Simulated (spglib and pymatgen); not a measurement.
## NdGeIr: a form to analyse

```cif
data_Ge4Ir4Nd4
_chemical_formula_sum 'Nd4 Ge4 Ir4'
_space_group_name_H-M_alt 'Pnma'
_space_group_IT_number 62
_space_group_name_Hall '-P 2ac 2n'
_cell_length_a 7.21256
_cell_length_b 4.46365
_cell_length_c 7.47284
_cell_angle_alpha 90.000
_cell_angle_beta 90.000
_cell_angle_gamma 90.000
loop_
_space_group_symop_operation_xyz
  'x, y, z'
  '-x, -y, -z'
  '-x+1/2, -y, z+1/2'
  'x+1/2, y, -z+1/2'
  'x+1/2, -y+1/2, -z+1/2'
  '-x+1/2, y+1/2, z+1/2'
  '-x, y+1/2, -z'
  'x, -y+1/2, z'
loop_
_atom_site_label
_atom_site_type_symbol
_atom_site_symmetry_multiplicity
_atom_site_Wyckoff_symbol
_atom_site_fract_x
_atom_site_fract_y
_atom_site_fract_z
_atom_site_occupancy
Nd1 Nd 4 c 0.48313 0.25000 0.30419 1
Ge1 Ge 4 c 0.17821 0.75000 0.41445 1
Ir1 Ir 4 c 0.19560 0.25000 0.59063 1
```

Compute the powder pattern for Cu Kα1 radiation (λ = 1.54056 Å).

Simulated powder pattern, Cu Kα1, λ = 1.54056 Å (kinematic, ideal powder, no thermal factors, no anomalous dispersion; the 30 strongest lines at most, above 1 %, up to 2θ = 90°):

```
2θ (°)  d (Å)  I/Imax (%)    hkl
------  -----  ----------  -----
17.07   5.190         5.8  (101)
26.31   3.384          33  (111)
26.85   3.318          15  (102)
27.44   3.248         6.2  (201)
33.63   2.663          58  (112)
34.11   2.626         100  (211)
34.54   2.595          32  (202)
38.19   2.354         8.2  (103)
39.34   2.289          37  (301)
40.38   2.232          48  (020)
41.48   2.175          61  (013)
48.86   1.863         9.8  (213)
49.16   1.852         6.0  (122)
49.45   1.842          11  (312)
52.88   1.730         5.1  (303)
54.16   1.692          18  (222)
54.87   1.672         7.2  (410)
55.34   1.659         5.2  (204)
56.34   1.632         5.1  (411)
56.79   1.620         5.1  (123)
57.64   1.598          24  (321)
63.52   1.463         8.0  (105)
66.73   1.401          26  (314)
69.14   1.358         7.2  (132)
69.42   1.353          13  (231)
70.70   1.331         5.1  (224)
73.43   1.288          18  (512)
74.17   1.277          11  (033)
78.01   1.224         8.9  (125)
87.30   1.116         5.5  (040)
```

Structure: Materials Project mp-1103641, relaxed with DFT. Worked out with spglib and pymatgen to 0.01 Å.
